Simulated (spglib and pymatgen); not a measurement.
```cif
data_CCo3Sc
_chemical_formula_sum 'Sc1 Co3 C1'
_space_group_name_H-M_alt 'Pm-3m'
_space_group_IT_number 221
_space_group_name_Hall '-P 4 2 3'
_cell_length_a 3.78094
_cell_length_b 3.78094
_cell_length_c 3.78094
_cell_angle_alpha 90.000
_cell_angle_beta 90.000
_cell_angle_gamma 90.000
loop_
_atom_site_label
_atom_site_type_symbol
_atom_site_symmetry_multiplicity
_atom_site_Wyckoff_symbol
_atom_site_fract_x
_atom_site_fract_y
_atom_site_fract_z
_atom_site_occupancy
Sc1 Sc 1 a 0.00000 0.00000 0.00000 1
Co1 Co 3 c 0.00000 0.50000 0.50000 1
C1 C 1 b 0.50000 0.50000 0.50000 1
```

**Question.** Compute the powder pattern for Cu Kα radiation (λ = 1.54184 Å).

**Answer.** Simulated powder pattern, Cu Kα, λ = 1.54184 Å (kinematic, ideal powder, no thermal factors, no anomalous dispersion; the 30 strongest lines at most, above 1 %, up to 2θ = 90°):

```json
[
 {"2θ (°)": "23.53", "d (Å)": "3.781", "I/Imax (%)": "5.9", "hkl": "(100)"},
 {"2θ (°)": "41.36", "d (Å)": "2.183", "I/Imax (%)": "100", "hkl": "(111)"},
 {"2θ (°)": "48.13", "d (Å)": "1.890", "I/Imax (%)": "55", "hkl": "(200)"},
 {"2θ (°)": "54.25", "d (Å)": "1.691", "I/Imax (%)": "2.0", "hkl": "(210)"},
 {"2θ (°)": "70.44", "d (Å)": "1.337", "I/Imax (%)": "31", "hkl": "(220)"},
 {"2θ (°)": "85.10", "d (Å)": "1.140", "I/Imax (%)": "31", "hkl": "(311)"},
 {"2θ (°)": "89.87", "d (Å)": "1.091", "I/Imax (%)": "11", "hkl": "(222)"}
]
```

Coordinates from mp-10270 of the Materials Project (computed, not measured). (spglib and pymatgen; tolerance 0.01 Å.)
